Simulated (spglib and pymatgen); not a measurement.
Cs$_{3}$CdBr$_{5}$ in I4/mcm

Space group I4/mcm (No. 140); a = 9.658 Å, b = 9.658 Å, c = 15.971 Å, α = 90.00°, β = 90.00°, γ = 90.00°

```json
[
 {"atom": "Cs", "site": "8h", "symmetry": "m.2m", "x": "0.1571", "y": "0.3429", "z": "0.0000"},
 {"atom": "Cs", "site": "4a", "symmetry": "422", "x": "0.0000", "y": "0.0000", "z": "0.2500"},
 {"atom": "Cd", "site": "4b", "symmetry": "-42m", "x": "0.0000", "y": "0.5000", "z": "0.2500"},
 {"atom": "Br", "site": "16l", "symmetry": "..m", "x": "0.3491", "y": "0.1509", "z": "0.1506"},
 {"atom": "Br", "site": "4c", "symmetry": "4/m..", "x": "0.0000", "y": "0.0000", "z": "0.0000"}
]
```

Problem. Generate every atomic position in the conventional cell.

Solution. 36 atoms, in fractional coordinates:

```csv
atom,x,y,z
Cs,0.1571,0.3429,0.0000
Cs,0.1571,0.6571,0.5000
Cs,0.3429,0.1571,0.5000
Cs,0.3429,0.8429,0.0000
Cs,0.6571,0.1571,0.0000
Cs,0.6571,0.8429,0.5000
Cs,0.8429,0.3429,0.5000
Cs,0.8429,0.6571,0.0000
Cs,0.0000,0.0000,0.2500
Cs,0.0000,0.0000,0.7500
Cs,0.5000,0.5000,0.2500
Cs,0.5000,0.5000,0.7500
Cd,0.0000,0.5000,0.2500
Cd,0.0000,0.5000,0.7500
Cd,0.5000,0.0000,0.2500
Cd,0.5000,0.0000,0.7500
Br,0.1509,0.3491,0.3494
Br,0.1509,0.3491,0.6506
Br,0.1509,0.6509,0.1506
Br,0.1509,0.6509,0.8494
Br,0.3491,0.1509,0.1506
Br,0.3491,0.1509,0.8494
Br,0.3491,0.8491,0.3494
Br,0.3491,0.8491,0.6506
Br,0.6509,0.1509,0.3494
Br,0.6509,0.1509,0.6506
Br,0.6509,0.8491,0.1506
Br,0.6509,0.8491,0.8494
Br,0.8491,0.3491,0.1506
Br,0.8491,0.3491,0.8494
Br,0.8491,0.6509,0.3494
Br,0.8491,0.6509,0.6506
Br,0.0000,0.0000,0.0000
Br,0.0000,0.0000,0.5000
Br,0.5000,0.5000,0.0000
Br,0.5000,0.5000,0.5000
```

Coordinates from mp-1188465 of the Materials Project (computed, not measured). Worked out with spglib and pymatgen to 0.01 Å.
